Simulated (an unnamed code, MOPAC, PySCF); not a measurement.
Isomers of C2H6Ge: 1 is [CH3][Ge][CH3], 2 is C=[CH][GeH3]; one conformer of each (the lowest of an xTB search), B3LYP-D3(BJ)/def2-TZVP minima.
Isomer 1 (charge 0, multiplicity 1, Z-matrix in Å and degrees):
```
Ge
C 1 2.0113
H 2 1.0895 1 112.88
H 2 1.0930 3 109.78 1 -125.54
H 2 1.0971 3 108.14 4 -116.39
C 1 2.0113 2 95.29 3 -167.23
H 6 1.0895 1 112.88 2 -167.30
H 6 1.0930 7 109.77 1 -125.52
H 6 1.0971 7 108.15 8 -116.39
```
Isomer 2 (charge 0, multiplicity 1, Z-matrix in Å and degrees):
```
C
C 1 1.3286
H 2 1.0849 1 122.08
H 2 1.0853 3 115.97 1 180.00
H 1 1.0865 2 118.87 3 180.00
Ge 1 1.9484 5 117.75 2 179.99
H 6 1.5388 1 108.66 5 179.79
H 6 1.5405 7 109.58 3 121.00
H 6 1.5405 7 109.57 8 118.32
```

No zero-point or thermal terms.

The state that PM7 reach isn't checked; PM7 holds dispersion and hydrogen-bond terms.

Programs: unnamed code; MOPAC for PM7 (differences of heats of formation); PySCF for the dispersion terms.

**Question.** Give the electronic energy of isomer 2 less that of isomer 1 at the level CAM-B3LYP-D3(BJ)/def2-TZVPP.

**Answer.** 5.8 kcal/mol

**Question.** What is the computed electronic energy of isomer 2 less that of isomer 1 (PM7)?

**Answer.** -3.6 kcal/mol

**Question.** What electronic energy of isomer 2 less that of isomer 1 does HF/cc-pVDZ give?

**Answer.** 1.2 kcal/mol
